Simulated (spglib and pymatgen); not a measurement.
HoCoSn in Pnma

```cif
data_Co4Ho4Sn4
_chemical_formula_sum 'Ho4 Co4 Sn4'
_space_group_name_H-M_alt 'Pnma'
_space_group_IT_number 62
_space_group_name_Hall '-P 2ac 2n'
_cell_length_a 7.29814
_cell_length_b 4.57620
_cell_length_c 7.42619
_cell_angle_alpha 90.000
_cell_angle_beta 90.000
_cell_angle_gamma 90.000
loop_
_atom_site_label
_atom_site_type_symbol
_atom_site_symmetry_multiplicity
_atom_site_Wyckoff_symbol
_atom_site_fract_x
_atom_site_fract_y
_atom_site_fract_z
_atom_site_occupancy
Ho1 Ho 4 c 0.02337 0.75000 0.28717 1
Co1 Co 4 c 0.15702 0.25000 0.06576 1
Sn1 Sn 4 c 0.29017 0.25000 0.39701 1
```

Problem. What layers does a cut along (010) meet, and what is the surface unit cell?

Solution. Surface mesh 7.298 Å × 7.426 Å, angle 90.0°, area 54.20 Å². The stacking repeats (up to a lateral shift) every 4.576 Å. Layers (atoms within 0.1 Å grouped), per mesh:

```json
[
 {"layer": "1", "height (Å)": "0.00", "atoms": "Co2 Ho2 Sn2", "gap to next (Å)": "2.29"},
 {"layer": "2", "height (Å)": "2.29", "atoms": "Co2 Ho2 Sn2", "gap to next (Å)": "2.29"}
]
```

The structure is the DFT-relaxed one (GGA, GGA+U or r2SCAN) of Materials Project entry mp-5601. Analysis: spglib and pymatgen, 0.01 Å.
